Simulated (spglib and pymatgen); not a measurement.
InGa(CuTe2)2: one structure

An unreduced description of a crystal follows.

```xyz
8
Lattice="-3.0849 -3.0849 6.1443 3.0849 -3.0849 -6.1443 3.0849 3.0849 6.1443" Properties=species:S:1:pos:R:3 pbc="T T T"
Cu     1.2593    -2.2314     2.2831
Cu     1.2593     0.8535     5.3553
Ga     4.3442     0.8535     2.2831
In    -1.8256    -2.2314     5.3553
Te    -0.3600    -3.6349     0.8087
Te    -0.4220    -0.7658     9.9018
Te    -0.1442    -0.6120     3.7575
Te     2.8786    -0.8278     0.8087
```

**Question.** Determine the space group and list the independent atoms.

**Answer.** Tetragonal, point group -4, Pearson symbol tI16; the primitive cell holds 8 atoms. Sites, in one of the equivalent choices of origin:

Space group I-4 (No. 82); a = b = 6.1698 Å, c = 12.2887 Å, α = β = γ = 90.00°

```
atom  site  symmetry       x       y       z
----  ----  --------  ------  ------  ------
In      2b      -4..  0.0000  0.0000  0.5000
Ga      2c      -4..  0.0000  0.5000  0.2500
Cu      2d      -4..  0.5000  0.0000  0.2500
Cu      2a      -4..  0.0000  0.0000  0.0000
Te      8g         1  0.2725  0.2625  0.3700
```

Structure: Materials Project mp-1224050, relaxed with DFT. (spglib and pymatgen; tolerance 0.01 Å.)
